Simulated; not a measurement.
CH₃Cl₂NbS, SMILES [Cl][Nb]([CH3])(=[S])[Cl], multiplicity 1.

Geometry optimised at B3LYP-D3(BJ)/def2-SVP. The multiplicity is an assumed one; no other spin state was optimised. The structure was generated by enumeration; whether it is a known compound was not checked. The def2 effective core potentials stand for the cores of Nb; spin–orbit coupling is left out.

Two levels are set side by side: PBE/def2-SVPD and CAM-B3LYP/def2-SVPD. Energy differences of separate SCF runs at the same geometry; the states with an electron removed or added have multiplicity 2 and 2. Differences are taken from unrounded values.

```
quantity                           CAM-B3LYP
---------------------------------  ---------
vertical ionisation energy (eV)        10.08
vertical electron affinity (eV)         1.91
vertical singlet–triplet gap (eV)       2.77
```

What does PBE give, and how far is it from CAM-B3LYP? (The exact figures need the calculation; the answer reports its results.)


```csv
quantity,PBE,PBE minus CAM-B3LYP
vertical ionisation energy (eV),9.83,-0.25
vertical electron affinity (eV),1.44,-0.48
vertical singlet–triplet gap (eV),3.13,0.36
```
